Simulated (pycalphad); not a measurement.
Computed with pycalphad from the COST 507 light-alloy database (1999), at 1 atm. The database dates from 1999; later assessments differ in places, in temperatures and in the compounds included.

Molar enthalpy of Mg-0.23Cu-6.61Zn (at.%) in equilibrium (SER reference):

```json
[
 {"T (K)": "1050", "H (kJ/mol)": "29.20", "phases": "LIQUID"},
 {"T (K)": "1000", "H (kJ/mol)": "27.46", "phases": "LIQUID"},
 {"T (K)": "950", "H (kJ/mol)": "25.70", "phases": "LIQUID"},
 {"T (K)": "900", "H (kJ/mol)": "23.94", "phases": "LIQUID"},
 {"T (K)": "875", "H (kJ/mol)": "23.07", "phases": "LIQUID"},
 {"T (K)": "850", "H (kJ/mol)": "20.31", "phases": "LIQUID + HCP_A3"},
 {"T (K)": "800", "H (kJ/mol)": "16.12", "phases": "HCP_A3 + LIQUID"},
 {"T (K)": "750", "H (kJ/mol)": "13.53", "phases": "HCP_A3 + LIQUID"},
 {"T (K)": "700", "H (kJ/mol)": "11.48", "phases": "HCP_A3 + LIQUID"},
 {"T (K)": "650", "H (kJ/mol)": "9.55", "phases": "HCP_A3 + LIQUID + LAVES_C36"},
 {"T (K)": "600", "H (kJ/mol)": "7.09", "phases": "HCP_A3 + MGZN"},
 {"T (K)": "575", "H (kJ/mol)": "6.34", "phases": "HCP_A3 + MGZN"},
 {"T (K)": "550", "H (kJ/mol)": "5.60", "phases": "HCP_A3 + MGZN"},
 {"T (K)": "500", "H (kJ/mol)": "4.15", "phases": "HCP_A3 + MGZN"},
 {"T (K)": "450", "H (kJ/mol)": "2.74", "phases": "HCP_A3 + MGZN"},
 {"T (K)": "400", "H (kJ/mol)": "1.37", "phases": "HCP_A3 + MGZN"},
 {"T (K)": "350", "H (kJ/mol)": "0.04", "phases": "HCP_A3 + MGZN"}
]
```

Cooling from 875 K to 600 K, across the freezing range, releases 16.0 kJ/mol, or 589 J/g. The slope is 35 J/(mol K) in the liquid and 30 J/(mol K) just below the solidus, where it includes any heat of precipitation. Liquidus 867 K, solidus 625 K. Changes were sought between steps of 25 K, so a narrower field can be missed.

Database names, with the compositions (at.%) that they take in these runs: LAVES_C36: Zn 53 Mg 34 Cu 13; MGZN: Zn 49 Mg 48 Cu 2. HCP_A3 is hcp.
